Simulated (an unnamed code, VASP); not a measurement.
# AlSiGeN: VASP beside the unnamed code, part 2 of 2

Wanted: the spread between two codes on one cell, functional and k mesh. The cell is invented: As first built, before any earlier steps moved the atoms (in the runner's words): it takes the AlSiCN structure with some of its atoms replaced by other elements, volume scaled by an estimate. It may not be a known or stable phase. The cell is taken from a series of VASP runs on this material, whose earlier steps may have relaxed, scaled or displaced it; both programs get it as it stands.

VASP 6.6.1 and the unnamed code.

So far: Starting point; VASP: zone-centre phonons, PBEsol with D4.

## Step 3: unnamed code: zone-centre phonons, PBEsol with D4

Level of this step: the unnamed code beside VASP: Kohn-Sham DFT, plane waves, PBEsol with D4 (unnamed code).

The unnamed code runs on its default PAW (the set named soft_2) files.

The same cell, functional, mesh and smearing now go to the unnamed code, which takes its cutoff from its data sets.

Input file input.yaml:

```yaml
crystal:
  lattice:
    - [3.493664615, -3.4e-08, 0.0]
    - [-1.7468328718, 3.0256021432, 0.0]
    - [0.0, 0.0, 5.779857939]
  atoms:
    - { symbol: Ge, position: [0.66666667, 0.33333333, 0.124846271] }
    - { symbol: Si, position: [0.0, 0.0, 0.9429116601] }
    - { symbol: Al, position: [0.66666667, 0.33333333, 0.5528121568] }
    - { symbol: "N", position: [0.0, 0.0, 0.6294299119] }
hamiltonian:
  xc: pbesol
  pseudopotentials: { kind: paw }
  dispersion: d4
kpoints:
  mp_grid: { grid: [7, 7, 4] }
scf:
  occupations: { method: gaussian, width: 0.05 }
phonons:
  method: dfpt
  qpoints: [[0, 0, 0]]
```

Started as:

```console
> dft run input.yaml --threads 4 --pin off --max-ram 9216MiB --backend cpu --events-out ev --progress --plain --runs-dir out
```

Numbers of over 12 decimals in the logs are rounded to 6 here.

The log of the run:

```text
Warning: the atoms were moved onto the symmetric positions of the space group found under crystal.symmetry.tolerance 1.0e-5 (fractional; no operation is sought that the atoms, as they stand in a round, miss by more than twice it, and no atom is moved by as much as it), and the run uses the moved positions. Before a round's move an operation carried an atom to 1.75e-8 Å from where it should land, the largest such dist [...]
Engine: dft, aarch64-unknown-linux-gnu
Pseudopotentials: kind: paw
Pseudopotential: Ge, paw, valence charge 14, recommended cutoff 420 eV (normal), Ge.paw
Pseudopotential: Si, paw, valence charge 4, recommended cutoff 420 eV (normal), Si.paw
Pseudopotential: Al, paw, valence charge 3, recommended cutoff 420 eV (normal), Al.paw
Pseudopotential: N, paw, valence charge 5, recommended cutoff 420 eV (normal), N.paw
Functional definition: PBEsol
  exchange = pbesol_x
  correlation = pbesol_c
Crystal: 4 atoms, lattice volume = 61.096 Å³
Basis set: ecut = 420 eV, 1189 PW (Γ), exchange–correlation on 48×48×80 points (8 copies of the dense FFT grid, shifted against one another)
Bands: 17, of which v1, the nominal top of the filled ones, is band 13 counted from 1 (12 counted from 0)
Symmetry: 6 space group operations
k-points: 60 of 196 (irreducible under 2 space group operations, time reversal used)
Non-local potential: Ge, projectors of the file, l = 0: 2, l = 1: 2, l = 2: 3, l = 3: 1
Non-local potential: Si, projectors of the file, l = 0: 2, l = 1: 2, l = 2: 2
Non-local potential: Al, projectors of the file, l = 0: 2, l = 1: 2, l = 2: 1
Non-local potential: N, projectors of the file, l = 0: 2, l = 1: 2, l = 2: 1
PAW form: soft (Blöchl's): semilocal exchange-correlation on the pseudo side does not see the compensation charge
PAW frozen core: Ge, regenerated for the run's functional, and the local potential with it (the file was generated under x = pbe(κ = 0.804, μ = 0.219515), c = pbe(β = 0.066725))
PAW frozen core: Si, regenerated for the run's functional, and the local potential with it (the file was generated under x = pbe(κ = 0.804, μ = 0.219515), c = pbe(β = 0.066725))
PAW frozen core: Al, regenerated for the run's functional, and the local potential with it (the file was generated under x = pbe(κ = 0.804, μ = 0.219515), c = pbe(β = 0.066725))
PAW frozen core: N, regenerated for the run's functional, and the local potential with it (the file was generated under x = pbe(κ = 0.804, μ = 0.219515), c = pbe(β = 0.066725))
PAW one-centre angular grid: Ge, 590 points (default); XC on 64 Gauss nodes
PAW one-centre angular grid: Si, 110 points (default); XC on 64 Gauss nodes
PAW one-centre angular grid: Al, 110 points (default); XC on 64 Gauss nodes
PAW one-centre angular grid: N, 110 points (default); XC on 64 Gauss nodes
Initial density: superposition of atomic densities (neutral atoms: chi_scale 0, normalization atom), corrected by the library's trained network
Initial wavefunctions: pseudopotential atomic-orbital guess
Functional: x = pbesol(κ = 0.804, μ = 0.123457), c = pbesol(β = 0.046)
SCF iter   1: F=—  HF=-5779.881923 eV  |F-HF|=—  |Δ(HF+E_count)|=         —  Δρ=5.55e-3  dr2=2.30e-2  ethr=1.77e-3  ⟨swp⟩=5.9  Hψ=5681  notcnv=0
preconditioner: auto → Resta (q_TF=auto, 2.366 Å⁻¹)  ε∞=4.7  [insulator: Δε(μ)=0.242 eV  Ē_g=9.898 eV  σ=0.050 eV  W_gap=0.83  n_scr=22 (ndim 8)  ℏωp=19.0 eV  f_vac=0.000  D(μ)=0.43/eV (n_scr^D=2)  ε∞_Penn≈4.7]
SCF iter   2: F=—  HF=-5779.876601 eV  |F-HF|=—  |Δ(HF+E_count)|=   5.32e-3  Δρ=1.91e-3  dr2=1.98e-3  ethr=8.86e-5  ⟨swp⟩=2.2  Hψ=2019  notcnv=0
SCF iter   3: F=—  HF=-5779.876396 eV  |F-HF|=—  |Δ(HF+E_count)|=   2.05e-4  Δρ=9.61e-4  dr2=6.16e-4  ethr=7.60e-6  ⟨swp⟩=2.5  Hψ=1444  notcnv=0
SCF iter   4: F=—  HF=-5779.876406 eV  |F-HF|=—  |Δ(HF+E_count)|=   9.72e-6  Δρ=3.64e-4  dr2=7.47e-5  ethr=2.37e-6  ⟨swp⟩=2.5  Hψ=1365  notcnv=0  defer=1
SCF iter   5: F=—  HF=-5779.876395 eV  |F-HF|=—  |Δ(HF+E_count)|=   1.05e-5  Δρ=8.81e-5  dr2=5.89e-6  ethr=2.87e-7  ⟨swp⟩=2.0  Hψ=1778  notcnv=0  defer=1
SCF iter   6: F=—  HF=-5779.876396 eV  |F-HF|=—  |Δ(HF+E_count)|=   1.19e-6  Δρ=2.16e-5  dr2=4.02e-7  ethr=2.26e-8  ⟨swp⟩=3.0  Hψ=1816  notcnv=0  defer=1
SCF iter   7: F=—  HF=-5779.876396 eV  |F-HF|=—  |Δ(HF+E_count)|=   1.23e-7  Δρ=5.26e-6  dr2=2.37e-8  ethr=1.55e-9  ⟨swp⟩=3.0  Hψ=1839  notcnv=0  defer=1
SCF iter   8: F=—  HF=-5779.876396 eV  |F-HF|=—  |Δ(HF+E_count)|=   6.06e-9  Δρ=1.09e-6  dr2=9.10e-10  ethr=9.10e-11  ⟨swp⟩=2.0  Hψ=1760  notcnv=0  defer=1
SCF iter   9: F=—  HF=-5779.876396 eV  |F-HF|=—  |Δ(HF+E_count)|=  9.09e-12  Δρ=1.84e-7  dr2=2.17e-11  ethr=3.50e-12  ⟨swp⟩=2.0  Hψ=1794  notcnv=0  defer=1
SCF iter  10: F=-5779.876396 eV  HF=-5779.876396 eV  |F-HF|=1.82e-12  |Δ(HF+E_count)|=  8.19e-12  Δρ=3.35e-8  dr2=8.22e-13  ethr=1.00e-12  ⟨swp⟩=5.2  Hψ=3997  notcnv=0
SCF 1 converged in 10 iterations: F = -5779.876396 eV  dr2 = 8.22e-13
  greatest PAW one-centre occupation: 0.998 electrons in one spin orbital (limit 2), on the Ge atom at site 0 (counted from 0), in its partial waves of l = 2
DFPT response loops at Γ: preconditioner auto → Kerker (q_TF=auto, 2.366 Å⁻¹) (partly filled bands, converged f_vac=0.000); β = 1.00, the filter's whole step (`scf.mixing.beta` (0.50) is not read by the response loops under this deck's `scf.mixing.preconditioner`; to damp them name `kerker` or `kerker_dos`, under which they read `scf.mixing.beta`, and type it under 1.00, their step now; both keys bind the ground state too); Broyden in place of MSR1
SCF converged after 10 iterations
Free energy (F): -5779.876396 eV
Harris-Foulkes:  -5779.876396 eV  (|F-HF|=1.82e-12)
Internal energy: -5779.875855 eV  (E = F + TS)
E sigma→0 (E₀):  -5779.876125 eV
Entropy (-TS):   -0.000541 eV (-0.135 meV/atom)
Fermi energy:    9.275683 eV
--- Per-component energies (eV) ---
  E_band       = -116.872578
  E_kinetic    = 309.789037
  E_local      = -2955.173860  (includes V_loc(G=0)·N_el)
  E_nonlocal   = 502.298333
  E_hartree    = 1292.388438
  E_xc         = -230.912150
  E_vxc        = -219.843008  (∫ρ·V_xc dr)
  E_paw        = -3055.042228  (= ΣΔE_a)
  E_vpaw       = -338.720316  (= ΣTr[D̂ρ^β])
  E_aug_tail   = 0.000355  (compensation charges beyond the density's cutoff)
  E_ewald      = -1643.492201
  E_disp       = -0.728312  (pairwise vdW)
  E_core_change = 0.996735  (= ΣΔE_core)
  E_smearing   = -0.000541  (= −TS)
  E_closure    = 0.000000  (closes the sum)
  Σ components = -5779.876396   (vs F -5779.876396, Δ=0.00e0)
--- Band table (eV; the first three rows and the last of 60) ---
  k-point 0: bands = [... 9 lower, 4.6842, 6.8713, 7.9372, 9.8514, 9.8514, 12.9504, 12.9504, 13.4935]
  k-point 1: bands = [... 9 lower, 4.6955, 5.3471, 9.1053, 9.7790, 9.7790, 12.9351, 13.1141, 13.1141]
  k-point 2: bands = [... 9 lower, 4.7072, 4.7072, 9.7084, 9.7084, 9.9413, 12.0612, 13.3805, 13.3805]
  k-point 59: bands = [... 9 lower, 3.4605, 4.0501, 6.4539, 6.5807, 10.4894, 11.6604, 12.4652, 13.5803]
--- Phonons (Γ-DFPT): 8 representative perturbations + reference, on 60 of 196 k-points (Σ response iterations 25) ---
  k mesh reduced under 2 symmetry operations, with k and −k counted as one. Each operation leaves every solved perturbation unchanged. A smaller set is not used because it would not reduce the number of displacements times k-points to solve
  ASR residual: 5.323e-5 → 0.000e0 eV/Å²; symmetrization residual: 8.997e-5 eV/Å²
  pairwise dispersion correction: d4 (s6 = 1.0, s8 = 1.71885698, s9 = 1.0, a1 = 0.47901421, a2_bohr = 5.96771589), with the weights of each atom's references fixed at the reference crystal's, and the forces and stress that the weights' published response gives there kept as a pressure on the atom's counted neighbours (hamiltonian.dispersion)
  ASR residual per site (eV/Å²): 8.22e-6 5.32e-5 5.14e-5 1.84e-5
  Γ frequencies (cm⁻¹): 0.00 0.00 0.00 86.37 86.37 339.75 378.75 389.21 389.21 437.78 437.78 705.17
  non-analytic LO–TO correction: not included (Born effective charges unavailable; polar crystals: no LO–TO splitting at Γ)
--- Phonons (arbitrary-q DFPT): 1 explicit q-point ---
  q = [0, 0, 0] (of the zone-centre solve; hermiticity 3.49e-6, symmetrization 2.01e-6): -0.00 -0.00 0.00 86.37 86.37 339.75 378.75 389.21 389.21 437.78 437.78 705.17
  sum rule: each row above includes the acoustic sum rule's correction from the zone centre's row sums; it moved no ω² by more than (0.72 cm⁻¹)²
```

The job ended after 26 s (4 threads of Arm Neoverse N1, shared host; peak memory 0.54 GiB; 96 s of CPU time).

The column dr2 measures how far the density is from self-consistency, as an energy; F and HF (Harris–Foulkes) agree once it is small.

## Step 4: Side by side

Known differences besides the potentials themselves: the cutoff is 420 eV in the unnamed code and 520 eV in VASP; the unnamed code makes its cores anew for this functional, VASP keeps those of its PBE data sets; VASP leaves aspherical gradient terms in its spheres out (LASPH is not set), the unnamed code keeps them; the unnamed code takes the dispersion share of the force constants at frozen C6 weights, VASP differentiates the full forces; VASP uses finite displacements, the unnamed code perturbation theory. Total energies have different zeros and are not compared.

Compared:

| quantity | unnamed code | VASP | difference |
| --- | --- | --- | --- |
| optical mode 1 to 2 (cm⁻¹) | 86.4 | 86.0 | +0.38 % |
| optical mode 3 (cm⁻¹) | 339.8 | 339.8 | -0.02 % |
| optical mode 4 (cm⁻¹) | 378.8 | 377.8 | +0.26 % |
| optical mode 5 to 6 (cm⁻¹) | 389.2 | 390.6 | -0.37 % |
| optical mode 7 to 8 (cm⁻¹) | 437.8 | 440.0 | -0.50 % |
| optical mode 9 (cm⁻¹) | 705.2 | 706.6 | -0.20 % |

Modes are paired by rising frequency and degeneracy, not by their patterns, so a pair may still set unlike modes beside each other.

## Step 5: Results

| Quantity | Value |
| --- | --- |
| r.m.s. difference of the optical zone-centre modes, each program's sorted by frequency (zone-centre phonons, PBEsol with D4) | 1.4 cm⁻¹ |

In words: The r.m.s. difference of the optical zone-centre modes, each program's sorted by frequency is 1.4 cm⁻¹ (zone-centre phonons, PBEsol with D4). Such differences can come from data sets, numerical settings and the points named under the comparisons, not from the functional's error against experiment.

[Lines on the potential files, build, host, timing and source positions are cut from VASP's logs without a mark.]

[Logs are printed without paths, hosts, clocks, repeated set-up lines and the standing remarks that a program may print on its own settings, such as how far it seeks lower states.]

[Hosts, paths, dates, database ids (printed as entryN), source tags and the programs' standing remarks are cut or masked in the printed files.]
